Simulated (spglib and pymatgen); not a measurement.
SrCa3(BrN)2: monoclinic, a = 6.5461 Å, b = 3.7782 Å, c = 7.4048 Å, α = 90.00°, β = 107.15°, γ = 90.00°.

Question: Give the spacings of the planes (-2 1 3) and (133) and the angle between them.

Answer: d(-2 1 3) = 1.917 Å, d(133) = 1.069 Å, angle between normals 49.2°; both lie in the zone [-6 9 -7].

Question: Give the spacings of the planes (103) and (203) and the angle between them.

Answer: d(103) = 2.019 Å, d(203) = 1.662 Å, angle between normals 12.6°; both lie in the zone [010].

Question: Compute d for (3 3 -2) and (1 -1 2) and their interplanar angle.

Answer: d(3 3 -2) = 1.078 Å, d(1 -1 2) = 2.224 Å, angle between normals 116.6°; both lie in the zone [2 -4 -3].

The structure is the DFT-relaxed one (GGA, GGA+U or r2SCAN) of Materials Project entry mp-1218377. Worked out with spglib and pymatgen to 0.01 Å.
